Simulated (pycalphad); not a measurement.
Computed with pycalphad from the COST 507 light-alloy database (1999), at 1 atm. The database dates from 1999; later assessments differ in places, in temperatures and in the compounds included. Diffusion is slow at the low end, where real alloys seldom reach equilibrium.

Molar enthalpy of Al-0.34Ta (at.%) in equilibrium (SER reference):

| T (K) | H (kJ/mol) | phases |
|---|---|---|
| 1850 | 57.71 | LIQUID |
| 1775 | 55.32 | LIQUID |
| 1700 | 52.94 | LIQUID |
| 1625 | 50.56 | LIQUID |
| 1550 | 48.18 | LIQUID |
| 1475 | 45.80 | LIQUID |
| 1400 | 43.42 | LIQUID |
| 1325 | 41.04 | LIQUID |
| 1300 | 40.24 | LIQUID |
| 1250 | 38.54 | LIQUID + AL3M_D022 |
| 1175 | 36.04 | LIQUID + AL3M_D022 |
| 1100 | 33.59 | LIQUID + AL3M_D022 |
| 1025 | 31.18 | LIQUID + AL3M_D022 |
| 950 | 28.78 | LIQUID + AL3M_D022 |
| 925 | 17.43 | FCC_A1 + AL3M_D022 |
| 900 | 16.59 | FCC_A1 + AL3M_D022 |
| 875 | 15.77 | FCC_A1 + AL3M_D022 |
| 800 | 13.39 | FCC_A1 + AL3M_D022 |
| 725 | 11.12 | FCC_A1 + AL3M_D022 |
| 650 | 8.93 | FCC_A1 + AL3M_D022 |
| 575 | 6.81 | FCC_A1 + AL3M_D022 |
| 500 | 4.75 | FCC_A1 + AL3M_D022 |

Cooling from 1300 K to 925 K, across the freezing range, releases 22.8 kJ/mol, or 829 J/g. The slope is 32 J/(mol K) in the liquid and 34 J/(mol K) just below the solidus, where it includes any heat of precipitation. Liquidus 1296 K, solidus 934 K. Changes were sought between steps of 25 K, so a narrower field can be missed.

Database names, with the compositions (at.%) that they take in these runs: AL3M_D022: Al 75 Ta 25. FCC_A1 is fcc.
